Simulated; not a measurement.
A set of cells, compared by their density of states at the Fermi level.

Cell A: NbN (rock salt, Fm-3m), 16 atoms in the cell, a perfect crystal on lattice vectors that match the other cells'; spin state with PBE: run without spin, k-point mesh 6×6×6 on the run's own vectors.

Cell B: a supercell of 16 sites of NbN (rock salt, Fm-3m) with one empty N site amid 6 Nb; an odd number of electrons; spin state with PBE: no moments, k-point mesh 6×6×6.
```
CELL_PARAMETERS angstrom
      6.25307     0.00000     0.00000
      3.12654     5.41532     0.00000
      3.12654     1.80511     5.10561
ATOMIC_POSITIONS crystal
  Nb 0.25223 0.24557 0.24557
  Nb 0.23793 0.23740 0.76239
  N  0.00000 0.00000 0.50000
  Nb 0.23793 0.76239 0.23740
  N  0.00000 0.50000 0.00000
  Nb 0.23719 0.76227 0.76227
  N  0.00000 0.50000 0.50000
  Nb 0.76281 0.23773 0.23773
  N  0.50000 0.00000 0.00000
  Nb 0.76207 0.23760 0.76260
  N  0.50000 0.00000 0.50000
  Nb 0.76207 0.76260 0.23760
  N  0.50000 0.50000 0.00000
  Nb 0.74777 0.75443 0.75443
  N  0.50000 0.50000 0.50000
```

Plane-wave PAW calculations with the program, its default PAW set, cutoff 420 eV, 500 eV for r2SCAN. The structures are at rest with PBE, within the held lattices; other levels are single points on them. Neutral cells; Fermi-Dirac smearing of at most 0.05 eV in the solids, energies taken to zero width. The lattices are those relaxed with PBE, so at other levels the solids can be strained, which adds to the spread. The structures are the rest points that the relaxations reached, not proven lowest. The d electrons get no Hubbard U. Values are for these cell sizes. Spin-orbit coupling is left out. A dispersion term ran beside these levels; it doesn't touch the electrons. Both spins, broadened by a Gaussian of 0.2 eV on the run's mesh.

Task: Predict the density of states at the Fermi level (states/eV per atom) of each cell with PBE.

Result: 
```
system   PBE
------  ----
A       0.51
B       0.52
```

With PBE the value differs by no more than 0.01 states/eV per atom between the cells.

Task: How do the other levels compare?

Result: 
```
cell  r2SCAN
----  ------
A       0.49
B       0.48
```

With r2SCAN the value differs by no more than 0.01 states/eV per atom between the cells.
